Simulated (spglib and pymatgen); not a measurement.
Space group Ima2 (No. 46); a = 7.283 Å, b = 10.449 Å, c = 7.402 Å, α = β = γ = 90.00°

```
atom  site  symmetry       x       y       z
----  ----  --------  ------  ------  ------
K       4b       m..  0.2500  0.6530  0.0582
Sb      4a       ..2  0.0000  0.0000  0.0012
W       4b       m..  0.2500  0.2487  0.2531
O       4b       m..  0.2500  0.5756  0.4971
O       4b       m..  0.2500  0.3090  0.0004
O       8c         1  0.0596  0.1281  0.1924
O       8c         1  0.0602  0.3733  0.3066
```

### Question
Treat the ions as point charges K +1, Sb +5, W +6, O -2: what are the Madelung potentials and the lattice sum per formula unit?

### Answer
Ewald energy -471.99 eV per KSbWO6 (-45540 kJ/mol). Potentials: K (4b) -12.52 V, Sb (4a) -50.78 V, W (4b) -58.67 V, O (4b at 0.250, 0.576, 0.497) 24.76 V, O (4b at 0.250, 0.309, 0.000) 29.34 V, O (8c at 0.060, 0.128, 0.192) 27.27 V, O (8c at 0.060, 0.373, 0.307) 27.06 V (zero of potential: the cell average). This is the point-charge term alone, without repulsion, polarisation or covalency.

Structure: Materials Project mp-1223347, relaxed with DFT. By spglib and pymatgen, symprec 0.01 Å.
